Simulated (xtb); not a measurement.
H$_{4}$Si$_{2}$, triplet, at a GFN2-xTB geometry (a higher spin typed on purpose: for a closed-shell molecule this is an excited state), atoms displaced at random by about 0.02 Å a coordinate. Base run: GFN2-xTB (xtb).

Input for xtb:
```
$ xtb mol.xyz --gfn 2 --uhf 2 --opt --json

# file mol.xyz
6

Si    -1.11549925     0.01043687    -0.26829311
Si     1.09604253     0.03894673     0.31510505
H     -1.93180768     1.03351950     0.28610344
H     -1.81495863    -1.30123965    -0.21616585
H      1.90821273    -1.04533942    -0.18576960
H      1.79057532     1.29404595     0.08476826
```

The base run was repeated with changes; each row names its change, and settings that it needs were set with it.

| change | ΔE vs base (kJ/mol) | optimiser steps |
|---|---|---|
| base | 0.00 | 7 |
| engine = lbfgs | -38.0 | - |
| opt level = lax | 0.00 | 7 |
| opt level = tight | 0.00 | 8 |
| alpb = cs2 | 7.84 | 7 |
| alpb = dmso | 0.21 | 7 |
| opt level = loose | 0.01 | 6 |
| opt level = crude | 0.23 | 3 |
| opt level = vtight | -0.01 | 24 |
| opt level = sloppy | 0.02 | 4 |
